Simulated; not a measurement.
Consider the surface energy of the TiN(111) slab, the mean of its two faces, with the listed reservoirs for the atoms in excess. Reaction: 5 TiN (rock salt) → cell A + 1/2 N2 (gas).

Cell A: a slab of TiN (rock salt, Fm-3m) cut along (111), 9 atoms, hexagonal cell of 3.00 Å (7.8 Å²), symmetry P-3m1 within 0.02 Å, 9.6 Å thick under 16 Å of vacuum, in-plane vectors held at the crystal's; planes from bottom to top: Ti | N | Ti | N | Ti | N | Ti | N | Ti; all atoms within 0.5 Å of the crystal's sites, in a cell too small to show a reconstruction; partly filled levels (a metallic host or states in the gap) with PBE; spin state with PBE: parallel moments, net moment 1.0 μB a cell, k-point mesh 11×11×1.
```xyz
9
Lattice="3.0030 0.0000 0.0000 -1.5015 2.6007 0.0000 0.0000 0.0000 25.8077" Properties=species:S:1:pos:R:3 pbc="T T T"
Ti    -0.0099     0.0179     8.1181
N      1.4917     0.8853     9.1994
Ti    -0.0096     1.7524    10.4490
N     -0.0096     0.0187    11.6991
Ti     1.4922     0.8858    12.9161
N     -0.0096     1.7532    14.1326
Ti    -0.0096     0.0195    15.3827
N      1.4919     0.8866    16.6323
Ti    -0.0095     1.7540    17.7137
```

Reference: TiN (rock salt, Fm-3m), 2 atoms in the cell, the relaxed perfect crystal repeated, atoms not moved again; metallic (partly filled levels) with PBE; spin state with PBE: run without spin, k-point mesh 11×11×12 on the run's own vectors.

Reference: an isolated N2 molecule (singlet) in a box of 11 × 11 × 13 Å.

Computed with an electronic-structure code (plane waves, PAW), its PAW set soft_1, cutoff 420 eV, 500 eV for r2SCAN. The structures are at rest with PBE, within the held lattices; other levels are single points on them. Neutral cells; Fermi-Dirac smearing of at most 0.05 eV in the solids, energies taken to zero width. The lattices are those relaxed with PBE, so at other levels the solids can be strained, which adds to the spread. A dispersion term (D3(BJ), or D4 for r2SCAN) was computed beside these levels and is taken off wherever the name lacks it. Space groups of crystals are read within 0.01 Å. No zero-point or thermal terms. The structures are the rest points that the relaxations reached, not proven lowest. No search over spin orders was made beyond those shown. No correction for cell size. The state moves with the level: A has a net moment of 1.5 μB with r2SCAN and 1.0 μB with PBE.

Problem. Predict the value from PBE.

Solution. 5.22 J/m², for 5 TiN (rock salt) → cell A + 1/2 N2 (gas).

Problem. How does the value move with the functional?

Solution. 
```
Method  value (J/m²)  less PBE
------  ------------  --------
r2SCAN          5.86      0.64
```

The levels shown span 0.64 J/m², from PBE (5.22) to r2SCAN (5.86).

The program is a first-principles code.
